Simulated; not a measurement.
C2H2F2OSi (SMILES C#C[Si](O)(F)F), singlet, geometry from GFN2-xTB; the program with CASSCF(4,5)/STO-3G.

The input:
Input for the program:
```yaml
crystal:
  periodic: [false, false, false]
  atoms:
    - {symbol: C, position_ang: [2.55644572, 0.32816884, -0.87272518]}
    - {symbol: C, position_ang: [1.42749144, 0.19738733, -0.48545102]}
    - {symbol: Si, position_ang: [-0.29365630, -0.02320711, 0.10216425]}
    - {symbol: O, position_ang: [-0.88824992, 1.40830750, 0.50445502]}
    - {symbol: F, position_ang: [-0.38864895, -1.04600884, 1.32667417]}
    - {symbol: F, position_ang: [-1.21779166, -0.74017287, -0.98710406]}
    - {symbol: H, position_ang: [3.54501995, 0.44650884, -1.21133866]}
    - {symbol: H, position_ang: [-1.77348988, 1.53422906, 0.83832522]}
basis:
  gaussian:
    orbitals: STO-3G
hamiltonian:
  xc: hf
magnetization: {spin_polarized: false}
correlation: {active_space: {window: {electrons: 4, orbitals: 5}}}
```

The log (banner, timings and long lists left out):

```
Functional definition: HF
471 factors; integrals over basis functions are off by at most 3.4e-5 eV
mean field evaluation 1: about -17180.0703 eV, gradient 2.9e1 eV
mean field evaluation 2: about -17180.1308 eV, gradient 3.0e1 eV
mean field evaluation 4: about -17183.4819 eV, gradient 3.5e0 eV
mean field evaluation 8: about -17183.5186 eV, gradient 3.5e-2 eV
mean field -17183.51865593 eV, -631.4826631983 hartree, gradient 1.5e-6 eV, S^2 0.000000; 0 other end points of the search recorded, 0 dependent functions left out
reference -17183.51865593 eV, -631.4826631983 hartree; 27, 27 occupied and 9, 9 virtual orbitals, 471 factors
state -17185.96493978 eV, -631.5725624715 hartree
Total energy: -17185.96493978 eV, -631.5725624715 hartree
```
